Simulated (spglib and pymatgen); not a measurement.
## SmAsPt: a form to analyse

A powder of SmAsPt is hexagonal.

Simulated powder pattern, Cu Kα, λ = 1.54184 Å (kinematic, ideal powder, no thermal factors, no anomalous dispersion; the 18 strongest lines at most, above 1 %, up to 2θ = 90°):

| 2θ (°) | I/Imax (%) |
|---|---|
| 22.55 | 7.6 |
| 24.56 | 16 |
| 29.39 | 3.8 |
| 33.08 | 100 |
| 37.36 | 11 |
| 42.02 | 58 |
| 46.03 | 14 |
| 48.21 | 6.2 |
| 49.28 | 2.7 |
| 54.50 | 24 |
| 57.47 | 3.1 |
| 58.17 | 4.5 |
| 64.08 | 30 |
| 71.12 | 22 |
| 73.70 | 3.1 |
| 76.78 | 9.9 |
| 76.91 | 7.7 |
| 89.25 | 3.0 |

Index the lines and give the lattice centring and cell parameters.

Centring P, a = 4.3002 Å, b = 4.3002 Å, c = 15.7744 Å, α = 90.00°, β = 90.00°, γ = 120.00°. Lines: 22.55° (0004), 24.56° (1 0 -1 1), 29.39° (1 0 -1 3), 33.08° (1 0 -1 4), 37.36° (1 0 -1 5), 42.02° (1 1 -2 0), 46.03° (0008), 48.21° (1 1 -2 4), 49.28° (2 0 -2 1), 54.50° (2 0 -2 4), 57.47° (2 0 -2 5), 58.17° (1 0 -1 9), 64.08° (1 1 -2 8), 71.12° (2 1 -3 4), 73.70° (2 1 -3 5), 76.78° (3 0 -3 0), 76.91° (1 0 -1 12), 89.25° (2 1 -3 9). The structure behind the pattern has space group P6₃/mmc (No. 194); the lines alone need not fix it.

The structure is the DFT-relaxed one (GGA, GGA+U or r2SCAN) of Materials Project entry mp-1103143. Analysis: spglib and pymatgen, 0.01 Å.
